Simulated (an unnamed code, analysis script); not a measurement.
## Free-standing square V monolayer, spacing 2.546 Å: moments against in-plane size: cost of one run

unnamed code; unnamed-code DFT, collinear, cell scaled along its periodic directions; PBE, PAW set soft_1; PAW set soft_1. The cell holds 1 atom.

The input, input.yaml:

```yaml
crystal:
  lattice:
    - [2.63360288, 0.0, 0.0]
    - [0.0, 2.63360288, 0.0]
    - [0.0, 0.0, 14.0]
  atoms:
    - { symbol: V, position: [0.0, 0.0, 0.5], spin: 1.5 }
magnetization:
  spin_polarized: true
kpoints:
  mp_grid: { grid: [23, 23, 1] }
hamiltonian:
  xc: pbe
  pseudopotentials: { kind: paw, paw: { folder: soft_1 } }
scf:
  occupations: { method: fermi_dirac, width: 0.05 }
  max_iter: 120
  convergence: { dr2_threshold: 1.0e-08 }
  lower_state_search: "off"
basis:
  ecutwfc: 420.0
output:
  stress: true
```

Launch:

```
$ dft run input.yaml --threads 1 --pin off --max-ram 2560MiB --backend cpu --events-out ev --progress --plain --runs-dir out
```

For reference, a run of the same kind (1 atom, 78 k-points, 11 bands, 1,427 plane waves and two spins; 19 SCF cycles) took 23 s and 0.39 GiB on the same hardware.

**Question.** How long does this run take on 1 thread of Intel Xeon at 2.50GHz (Skylake/Cascade Lake), shared host, and how much memory does it need?

A cutoff of 420 eV is a sphere of radius 10.5 Å⁻¹, so a cell of 97 Å³ holds about V·G³/6π² = 1,898 plane waves. Symmetry cuts the 23×23×1 mesh from 529 to 78 points. The run has 78 k-points, 12 bands, 1,923 plane waves and two spins. Taking the work of a cycle as k-points × spins × bands × plane waves, that is 1.5 times the reference, or 34 s at the reference's 19 cycles. The run needed 22 SCF cycles, which makes it about 40 s. One copy of the wavefunctions takes 0.054 GiB at 16 bytes a coefficient, against 0.036 GiB in the reference; grids, projectors and work arrays come on top. Measured: about 34 s, with a peak of 0.44 GiB. The estimate holds within 25 %.

[Logs and program files are shortened in this print: banners, set-up blocks, solver, clock and traceback lines can be left out without a mark of their own.]

[Logs are printed without paths, hosts, clocks, repeated set-up lines and the standing remarks that a program may print on its own settings, such as how far it seeks lower states.]

[Hosts, paths, dates, database ids (printed as entryN), source tags and the programs' standing remarks are cut or masked in the printed files.]

[Where the input sets lower_state_search to off, the program did not look for lower states, so one may exist.]
